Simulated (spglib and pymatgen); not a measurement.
**O$_{2}$ in R-3m**

```cif
data_O6
_chemical_formula_sum 'O6'
_space_group_name_H-M_alt 'R-3m :H'
_space_group_IT_number 166
_space_group_name_Hall '-R 3 2"'
_cell_length_a 3.34990
_cell_length_b 3.34990
_cell_length_c 11.19600
_cell_angle_alpha 90.000
_cell_angle_beta 90.000
_cell_angle_gamma 120.000
loop_
_atom_site_label
_atom_site_type_symbol
_atom_site_symmetry_multiplicity
_atom_site_Wyckoff_symbol
_atom_site_fract_x
_atom_site_fract_y
_atom_site_fract_z
_atom_site_occupancy
O1 O 6 c 0.00000 0.00000 0.05461 1
```

Task: Decompose the zone-centre vibrations into irreducible representations and say which are IR or Raman active.

Result: Point group -3m, 2 atoms in the primitive cell, 6 modes. Γ = A1g + Eg + A2u + Eu. Acoustic: A2u + Eu. IR active: none. Raman active: A1g + Eg. Silent: none. (Labels as in phonopy's character tables, standard setting.)

Coordinates from mp-610917 of the Materials Project (computed, not measured). By spglib and pymatgen, symprec 0.01 Å.
